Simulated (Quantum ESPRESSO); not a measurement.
```xyz
10
Lattice="0.0000 5.7225 5.7225 5.7225 0.0000 5.7225 5.7225 5.7225 0.0000" Properties=species:S:1:pos:R:3 pbc="T T T"
Cs     8.5837     8.5837     8.5837
Cs     2.8612     2.8612     2.8612
Y      0.0000     0.0000     0.0000
In     5.7225     5.7225     5.7225
Cl     2.6470     5.7225     5.7225
Cl     8.7980     5.7225     5.7225
Cl     5.7225     2.6470     5.7225
Cl     5.7225     8.7980     5.7225
Cl     5.7225     5.7225     2.6470
Cl     5.7225     5.7225     8.7980
```
Geometry: a computed entry of the Materials Project; it was not checked against measured cells. It is Cs2YInCl6 in Fm-3m; whether this form has been observed was not checked. Stability against distortions was not tested. The run has no spin polarisation.

A lattice sum over point charges, one formal value an element (Cs +1, Y +3, In +1, Cl -1), with no Sternheimer factor, costs far less than a self-consistent run. Taken along the main axis of each site's self-consistent tensor, it gives:

| site | V along that axis, point charges (a.u.) |
|---|---|
| Cl (atoms 5, 6, 7, 8, 9, 10) | 0.041 |

**Question.** How do the values of a PBE PAW density (pw.x of a modified build of Quantum ESPRESSO, JTH datasets) with the all-electron reconstruction of Petrilli and co-workers compare?

**Answer.** 
```tsv
site	Vzz, PAW (a.u.)	PAW over point charges
Cl	0.473	11
```
  Cores are frozen. Against all-electron runs on small test molecules, this scheme's |Vzz| missed by −3 to −9 % on Cl.
